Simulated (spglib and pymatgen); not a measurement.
# Ir3Rh in Pm-3m

```cif
data_Ir3Rh
_chemical_formula_sum 'Ir3 Rh1'
_space_group_name_H-M_alt 'Pm-3m'
_space_group_IT_number 221
_space_group_name_Hall '-P 4 2 3'
_cell_length_a 3.84034
_cell_length_b 3.84034
_cell_length_c 3.84034
_cell_angle_alpha 90.000
_cell_angle_beta 90.000
_cell_angle_gamma 90.000
loop_
_atom_site_label
_atom_site_type_symbol
_atom_site_symmetry_multiplicity
_atom_site_Wyckoff_symbol
_atom_site_fract_x
_atom_site_fract_y
_atom_site_fract_z
_atom_site_occupancy
Ir1 Ir 3 c 0.00000 0.50000 0.50000 1
Rh1 Rh 1 a 0.00000 0.00000 0.00000 1
```

Q: Do the factor-group analysis of the Γ-point phonons.

A: Point group m-3m, 4 atoms in the primitive cell, 12 modes. Γ = 3T1u + T2u. Acoustic: T1u. IR active: 2T1u. Raman active: none. Silent: T2u. (Labels as in phonopy's character tables, standard setting.)

Coordinates from mp-1184771 of the Materials Project (computed, not measured). Analysis: spglib and pymatgen, 0.01 Å.
